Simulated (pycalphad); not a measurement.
An equivalent pycalphad script:

```python
from pycalphad import Database, equilibrium, calculate, variables as v
import numpy as np
db = Database('COST507.tdb')
comps = ['AL', 'FE', 'MN', 'VA']
phases = ['AL11MN4', 'AL12MN', 'AL13FE4', 'AL2FE', 'AL4MN', 'AL5FE2', 'AL5FE4', 'AL6MN', 'AL8MN5_D810', 'BCC_B2', 'CBCC_A12', 'CUB_A13', 'FCC_A1', 'HCP_A3', 'LIQUID']
eq = equilibrium(db, comps, phases, {v.X('FE'): 0.0086, v.X('MN'): 0.0058, v.T: np.arange(1850, 499, -75), v.P: 101325, v.N: 1}, output=['HM', 'SM'])
```

Computed with pycalphad from the COST 507 light-alloy database (1999), at 1 atm. The database dates from 1999; later assessments differ in places, in temperatures and in the compounds included. Phase fractions are per mole of atoms. Diffusion is slow at the low end, where real alloys seldom reach equilibrium.

Results at three of the temperatures:

```
T = 1850.00 K, P = 101325 Pa, N = 1 mol of atoms
G = -116249 J/mol, H = 56939 J/mol, S = 93.61 J/(mol K)  (SER reference)
chemical potentials (J/mol): Al -114634, Fe -231822, Mn -219323
phase             fraction      x(Al)      x(Fe)      x(Mn)
LIQUID              1.0000     0.9856     0.0086     0.0058
```

```
T = 1250.00 K, P = 101325 Pa, N = 1 mol of atoms
G = -63590 J/mol, H = 37793 J/mol, S = 81.11 J/(mol K)  (SER reference)
chemical potentials (J/mol): Al -62162, Fe -167856, Mn -151714
phase             fraction      x(Al)      x(Fe)      x(Mn)
LIQUID              1.0000     0.9856     0.0086     0.0058
```

```
T = 500.00 K, P = 101325 Pa, N = 1 mol of atoms
G = -17194 J/mol, H = 3314 J/mol, S = 41.02 J/(mol K)  (SER reference)
chemical potentials (J/mol): Al -15579, Fe -128212, Mn -127127
phase             fraction      x(Al)      x(Fe)      x(Mn)
FCC_A1              0.8992     1.0000   3.11e-08   2.02e-07
AL6MN               0.1008     0.8571     0.0853     0.0575
```

Changes of the phase set, refined by bisection:

| T (K) | phases above | phases below |
|---|---|---|
| 955.5 | liquid | AL6MN + liquid |
| 928.1 | AL6MN + liquid | AL6MN + fcc + liquid |
| 927.5 | AL6MN + fcc + liquid | AL13FE4 + AL6MN + fcc |
| 767.8 | AL13FE4 + AL6MN + fcc | AL6MN + fcc |

Database names, with the compositions (at.%) that they take in these runs: AL6MN: Al 86 Fe 7-9 Mn 6-8; AL13FE4: Al 76 Fe 21 Mn 2. FCC_A1 is fcc.
